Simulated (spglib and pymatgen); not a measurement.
The cell below is in an arbitrary setting: basis, origin, orientation and order of atoms are not standard.

```yaml
crystal:
  lattice:
    - [-1.54291, 3.36863, 5.31118]
    - [3.56659, 2.87478, 1.36327]
    - [-7.23167, 6.46289, 5.29099]
  atoms:
    - { symbol: Lu, position: [0.75323, 0.89816, 0.57388] }
    - { symbol: Lu, position: [0.75323, 0.39816, 0.82388] }
    - { symbol: O, position: [0.24197, 0.28585, 0.00509] }
    - { symbol: O, position: [0.01735, 0.02173, 0.26624] }
    - { symbol: O, position: [0.01735, 0.52173, 0.86740] }
    - { symbol: O, position: [0.48911, 0.27459, 0.13152] }
    - { symbol: O, position: [0.26449, 0.01047, 0.39267] }
    - { symbol: O, position: [0.48911, 0.77459, 0.53036] }
    - { symbol: O, position: [0.24197, 0.78585, 0.90393] }
    - { symbol: O, position: [0.26449, 0.51047, 0.49383] }
    - { symbol: P, position: [0.75323, 0.89816, 0.07388] }
    - { symbol: P, position: [0.75323, 0.39816, 0.32388] }
```

Task: Reduce this cell to its standard setting and name the space group.

Result: Tetragonal, point group 4/m, Pearson symbol tI24; the primitive cell holds 12 atoms. Sites, in one of the equivalent choices of origin:

Space group I4₁/a, origin choice 1 (No. 88); a = b = 4.7795 Å, c = 11.0481 Å, α = β = γ = 90.00°

| atom | site | symmetry | x | y | z |
|---|---|---|---|---|---|
| Lu | 4a | -4.. | 0.0000 | 0.0000 | 0.0000 |
| P | 4b | -4.. | 0.0000 | 0.0000 | 0.5000 |
| O | 16f | 1 | 0.2556 | 0.3679 | 0.0744 |

Coordinates from mp-555586 of the Materials Project (computed, not measured). (spglib and pymatgen; tolerance 0.01 Å.)
